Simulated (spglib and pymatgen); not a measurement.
```cif
data_Cs12O14Ti4
_chemical_formula_sum 'Cs12 Ti4 O14'
_space_group_name_H-M_alt 'P21/c'
_space_group_IT_number 14
_space_group_name_Hall '-P 2ybc'
_cell_length_a 7.21940
_cell_length_b 10.01986
_cell_length_c 12.19208
_cell_angle_alpha 90.000
_cell_angle_beta 124.400
_cell_angle_gamma 90.000
loop_
_atom_site_label
_atom_site_type_symbol
_atom_site_symmetry_multiplicity
_atom_site_Wyckoff_symbol
_atom_site_fract_x
_atom_site_fract_y
_atom_site_fract_z
_atom_site_occupancy
Cs1 Cs 4 e 0.60170 0.21520 0.22180 1
Cs2 Cs 4 e 0.03630 0.64930 0.41850 1
Cs3 Cs 4 e 0.20370 0.02510 0.45050 1
Ti1 Ti 4 e 0.32360 0.36520 0.37280 1
O1 O 2 b 0.50000 0.50000 0.50000 1
O2 O 4 e 0.25920 0.41340 0.21170 1
O3 O 4 e 0.49320 0.21530 0.42720 1
O4 O 4 e 0.06810 0.33830 0.36580 1
```

Q: Describe the stacking of atomic layers parallel to (100) and the surface mesh of an ideal cut.

A: Surface mesh 10.020 Å × 12.192 Å, angle 90.0°, area 122.16 Å². The stacking repeats (up to a lateral shift) every 5.957 Å. Layers (atoms within 0.1 Å grouped), per mesh:

```json
[
 {"layer": "1", "height (Å)": "0.00", "atoms": "Cs2", "formal charge": "+2", "gap to next (Å)": "0.33"},
 {"layer": "2", "height (Å)": "0.33", "atoms": "O2", "formal charge": "-4", "gap to next (Å)": "0.38"},
 {"layer": "3", "height (Å)": "0.71", "atoms": "Ti2", "formal charge": "+8", "gap to next (Å)": "0.44"},
 {"layer": "4", "height (Å)": "1.16", "atoms": "Cs2", "formal charge": "+2", "gap to next (Å)": "0.61"},
 {"layer": "5", "height (Å)": "1.77", "atoms": "O6", "formal charge": "-12", "gap to next (Å)": "0.61"},
 {"layer": "6", "height (Å)": "2.37", "atoms": "Cs2", "formal charge": "+2", "gap to next (Å)": "0.44"},
 {"layer": "7", "height (Å)": "2.82", "atoms": "Ti2", "formal charge": "+8", "gap to next (Å)": "0.38"},
 {"layer": "8", "height (Å)": "3.20", "atoms": "O2", "formal charge": "-4", "gap to next (Å)": "0.33"},
 {"layer": "9", "height (Å)": "3.53", "atoms": "Cs2", "formal charge": "+2", "gap to next (Å)": "0.81"},
 {"layer": "10", "height (Å)": "4.34", "atoms": "O2", "formal charge": "-4", "gap to next (Å)": "0.19"},
 {"layer": "11", "height (Å)": "4.53", "atoms": "Cs2", "formal charge": "+2", "gap to next (Å)": "0.43"},
 {"layer": "12", "height (Å)": "4.96", "atoms": "Cs2", "formal charge": "+2", "gap to next (Å)": "0.19"},
 {"layer": "13", "height (Å)": "5.15", "atoms": "O2", "formal charge": "-4", "gap to next (Å)": "0.81"}
]
```

With formal charges Cs +1, Ti +4, O -2: the layers are charged, but a repeat unit that starts at layer 2 has no dipole, Tasker type II (non-polar for that cut).

Coordinates from mp-770128 of the Materials Project (computed, not measured). Worked out with spglib and pymatgen to 0.01 Å.
